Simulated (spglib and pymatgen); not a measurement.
## MgBe13 in Fm-3c

Space group Fm-3c (No. 226); a = b = c = 10.0971 Å, α = β = γ = 90.00°

```tsv
atom	site	symmetry	x	y	z
Mg	8a	432	0.2500	0.2500	0.2500
Be	8b	m-3.	0.0000	0.0000	0.0000
Be	96i	m..	0.0000	0.1778	0.1125
```

### Question
Describe the stacking of atomic layers parallel to (001) and the surface mesh of an ideal cut.

### Answer
Surface mesh 7.140 Å × 7.140 Å, angle 90.0°, area 50.98 Å². The stacking repeats (up to a lateral shift) every 5.049 Å. Layers (atoms within 0.1 Å grouped), per mesh:

| layer | height (Å) | atoms | gap to next (Å) |
|---|---|---|---|
| 1 | 0.00 | Be10 | 1.14 |
| 2 | 1.14 | Be4 | 0.66 |
| 3 | 1.80 | Be4 | 0.73 |
| 4 | 2.52 | Mg2 | 0.73 |
| 5 | 3.25 | Be4 | 0.66 |
| 6 | 3.91 | Be4 | 1.14 |

Structure: Materials Project mp-855, relaxed with DFT. Analysis: spglib and pymatgen, 0.01 Å.
